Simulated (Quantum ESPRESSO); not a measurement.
A self-consistent single point of a (001) slab of Ca (cut from a parent of space group no. 225; 4 atoms in the cell) with Quantum ESPRESSO.

Computed with PBE, PseudoDojo standard norm-conserving (PBE) pseudopotentials (plane waves; Quantum ESPRESSO).

The change in words: lattice scaled in the plane by 0.98. Reference geometry:
```xyz
4
Lattice="3.9008 0.0000 0.0000 -3.9008 3.9008 0.0000 0.0000 0.0000 22.3653" Properties=species:S:1:pos:R:3 pbc="T T T"
Ca     0.0000     0.0000     9.7884
Ca     1.9504     1.9504     7.0000
Ca     0.0000     0.0000    15.3653
Ca     1.9504     1.9504    12.5769
```

Reference input (self-consistent single point, DFT, PBE, plane waves, PseudoDojo standard norm-conserving (PBE) pseudopotentials): ecutwfc = 70 Ry; occupations = smearing; smearing = fermi-dirac; degauss = 0.0073499 Ry; mixing_mode = local-TF; potentials = {Ca: Ca.upf}; K_POINTS = automatic 9 9 1 0 0 0; conv_thr = 1e-08 Ry; mixing_beta = 0.5. This run's input differs from it in these lines:

```diff
@@ -10,3 +10,3 @@
   ibrav = 0,
-  celldm(1) = 7.371477682,
+  celldm(1) = 7.224048809,
   nat = 4,
@@ -27,5 +27,5 @@
 Ca    0.000000000    0.000000000    9.788397198
-Ca    1.950409000    1.950409000    7.000003420
+Ca    1.911401000    1.911401000    7.000003420
 Ca    0.000000000    0.000000000   15.365296580
-Ca    1.950409000    1.950409000   12.576902802
+Ca    1.911401000    1.911401000   12.576902802
 K_POINTS automatic
@@ -35,3 +35,3 @@
   -1.000000000     1.000000000     0.000000000
-   0.000000000     0.000000000     5.733489745
+   0.000000000     0.000000000     5.850499188
```

Output, abridged:

```
     Self-consistent Calculation

     iteration #  1     ecut=    70.00 Ry     beta= 0.50

     total energy              =    -309.62417866 Ry
     estimated scf accuracy    <       0.64220054 Ry

     iteration #  2     ecut=    70.00 Ry     beta= 0.50

     total energy              =    -309.60507974 Ry
     estimated scf accuracy    <       0.30082014 Ry

     iteration #  3     ecut=    70.00 Ry     beta= 0.50

     total energy              =    -309.63599413 Ry
     estimated scf accuracy    <       0.02766846 Ry

   [... 9 blocks of this kind left out ...]

     iteration # 13     ecut=    70.00 Ry     beta= 0.50

     total energy              =    -309.64114587 Ry
     estimated scf accuracy    <       0.00000018 Ry

     iteration # 14     ecut=    70.00 Ry     beta= 0.50
     End of self-consistent calculation

     the Fermi energy is     1.3605 ev

!    total energy              =    -309.64114589 Ry
     estimated scf accuracy    <          6.3E-09 Ry
     smearing contrib. (-TS)   =      -0.01183093 Ry
     internal energy E=F+TS    =    -309.62931497 Ry

     convergence has been achieved in  14 iterations

     Forces acting on atoms (cartesian axes, Ry/au):

     atom    1 type  1   force =     0.00000000    0.00000000   -0.00344202
     atom    2 type  1   force =     0.00000000   -0.00000000    0.00171058
     atom    3 type  1   force =     0.00000000    0.00000000   -0.00171058
     atom    4 type  1   force =     0.00000000    0.00000000    0.00344202

     Total force =     0.005436     Total SCF correction =     0.000314

          total   stress  (Ry/bohr**3)                   (kbar)     P=       -0.08
   0.00000120   0.00000000   0.00000000            0.18        0.00        0.00
   0.00000000   0.00000120   0.00000000            0.00        0.18        0.00
   0.00000000   0.00000000  -0.00000406            0.00        0.00       -0.60

   JOB DONE.
```

The run converged in 14 iterations. Against the reference run the free energy drops by 3.7 meV/atom and the largest force goes from 0.095 to 0.088 eV/Å.

The starting cell comes from a database of computed structures (which also holds hypothetical and non-ambient phases and stackings), without a prior relaxation at this level. The slab is cut from that crystal, and its faces are unrelaxed. Its lattice was rescaled in the plane by a random factor within 2.5 % of one. For this run, on top of that: lattice scaled in the plane by 0.98.

Cost on one core of a shared machine: roughly 3 min.
